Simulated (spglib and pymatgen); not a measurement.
# BaAu₂(SO₄)₄: a form to analyse

This cell was written in a non-standard basis with a shifted origin.

```yaml
crystal:
  lattice:
    - [1.50211, -4.61904, 8.65776]
    - [6.38998, 0.00000, 8.65776]
    - [1.50211, 4.61904, 8.65776]
  atoms:
    - { symbol: Au, position: [0.86127, 0.16540, 0.46779] }
    - { symbol: Au, position: [0.36127, 0.16540, 0.96779] }
    - { symbol: Ba, position: [0.86127, 0.66540, 0.46779] }
    - { symbol: O, position: [0.99267, 0.49720, 0.26599] }
    - { symbol: O, position: [0.13587, 0.39980, 0.04599] }
    - { symbol: O, position: [0.32437, 0.22320, 0.60069] }
    - { symbol: O, position: [0.56917, 0.27980, 0.47989] }
    - { symbol: O, position: [0.87337, 0.27980, 0.17569] }
    - { symbol: O, position: [0.06307, 0.83360, 0.33639] }
    - { symbol: O, position: [0.65947, 0.49720, 0.59919] }
    - { symbol: O, position: [0.84917, 0.05100, 0.75989] }
    - { symbol: O, position: [0.15337, 0.05100, 0.45569] }
    - { symbol: O, position: [0.28307, 0.93100, 0.19319] }
    - { symbol: O, position: [0.72837, 0.10760, 0.00469] }
    - { symbol: O, position: [0.39817, 0.10760, 0.33489] }
    - { symbol: O, position: [0.43947, 0.39980, 0.74239] }
    - { symbol: O, position: [0.99417, 0.22320, 0.93089] }
    - { symbol: O, position: [0.72987, 0.83360, 0.66959] }
    - { symbol: O, position: [0.58667, 0.93100, 0.88959] }
    - { symbol: S, position: [0.55067, 0.06290, 0.65779] }
    - { symbol: S, position: [0.05127, 0.06290, 0.15719] }
    - { symbol: S, position: [0.17187, 0.26790, 0.27779] }
    - { symbol: S, position: [0.67127, 0.26790, 0.77839] }
```

Question: Reduce this cell to its standard setting and name the space group.

Answer: Monoclinic, point group 2/m, Pearson symbol mS46; the primitive cell holds 23 atoms. Sites, in one of the equivalent choices of origin:

Space group C2/m (No. 12); a = 9.7757 Å, b = 9.2381 Å, c = 9.2962 Å, α = γ = 90.00°, β = 111.36°

```csv
atom,site,symmetry,x,y,z
Ba,2a,2/m,0.0000,0.0000,0.0000
S,8j,1,0.3372,0.2503,0.2769
Au,2c,2/m,0.5000,0.5000,0.5000
Au,2d,2/m,0.0000,0.5000,0.5000
O,8j,1,0.4744,0.1521,0.3344
O,8j,1,0.3558,0.3349,0.1538
O,8j,1,0.1608,0.1518,0.5872
O,8j,1,0.2034,0.1666,0.2386
```

The structure is the DFT-relaxed one (GGA, GGA+U or r2SCAN) of Materials Project entry mp-1190864. Analysis: spglib and pymatgen, 0.01 Å.
